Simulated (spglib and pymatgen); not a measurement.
This cell was written in a non-standard basis with a shifted origin.

```
Ti3Se4
1.0
    4.95058    -8.57466    -3.57632
    9.90116     0.00000     0.00000
   -9.90116     0.00000     3.57632
Se Ti
8 6
Direct
  0.31442   0.94941   0.47240
  0.01822   0.54701   0.67620
  0.99965   0.16488   0.65763
  0.33299   0.33154   0.49097
  0.61752   0.80131   0.27550
  0.96942   0.35011   0.12740
  0.36322   0.14631   0.02120
  0.71512   0.69511   0.87310
  0.79753   0.48721   0.95551
  0.30853   0.62942   0.96651
  0.02411   0.86700   0.18209
  0.53511   0.00921   0.19309
  0.15532   0.85600   0.81330
  0.17732   0.64042   0.33530
```

Task: Determine the space group and list the independent atoms.

Result: Hexagonal, point group 6/m, Pearson symbol hP14; the primitive cell holds 14 atoms. Sites, in one of the equivalent choices of origin:

Space group P6₃/m (No. 176); a = b = 9.901 Å, c = 3.576 Å, α = β = 90.00°, γ = 120.00°

```
atom  site  symmetry       x       y       z
----  ----  --------  ------  ------  ------
Ti      6h       m..  0.6422  0.1312  0.2500
Se      6h       m..  0.3519  0.0488  0.2500
Se      2c      -6..  0.3333  0.6667  0.2500
```

Structure: Materials Project mp-9227, relaxed with DFT. By spglib and pymatgen, symprec 0.01 Å.
